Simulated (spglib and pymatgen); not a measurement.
```cif
data_Li8O28Sr4Ta8
_chemical_formula_sum 'Li8 Sr4 Ta8 O28'
_space_group_name_H-M_alt 'Cmcm'
_space_group_IT_number 63
_space_group_name_Hall '-C 2c 2'
_cell_length_a 18.00310
_cell_length_b 5.57788
_cell_length_c 5.56290
_cell_angle_alpha 90.000
_cell_angle_beta 90.000
_cell_angle_gamma 90.000
loop_
_atom_site_label
_atom_site_type_symbol
_atom_site_symmetry_multiplicity
_atom_site_Wyckoff_symbol
_atom_site_fract_x
_atom_site_fract_y
_atom_site_fract_z
_atom_site_occupancy
Li1 Li 8 e 0.25982 0.00000 0.00000 1
Sr1 Sr 4 c 0.00000 0.25531 0.25000 1
Ta1 Ta 8 g 0.38380 0.25372 0.25000 1
O1 O 8 e 0.09659 0.00000 0.00000 1
O2 O 8 g 0.28078 0.27834 0.25000 1
O3 O 8 e 0.38450 0.00000 0.00000 1
O4 O 4 c 0.00000 0.70992 0.25000 1
```

**Question.** With the formal charges Sr +2, Li +1, Ta +5, O -2, give the electrostatic site potentials and the Ewald energy per formula unit.

**Answer.** Ewald energy -469.46 eV per SrLi2Ta2O7 (-45296 kJ/mol). Potentials: Li (8e) -18.74 V, Sr (4c) -18.05 V, Ta (8g) -51.49 V, O (8e at 0.097, 0.000, 0.000) 26.94 V, O (8g) 21.46 V, O (8e at 0.385, 0.000, 0.000) 26.25 V, O (4c) 25.88 V (zero of potential: the cell average). This is the point-charge term alone, without repulsion, polarisation or covalency.

Coordinates from mp-558054 of the Materials Project (computed, not measured). By spglib and pymatgen, symprec 0.01 Å.
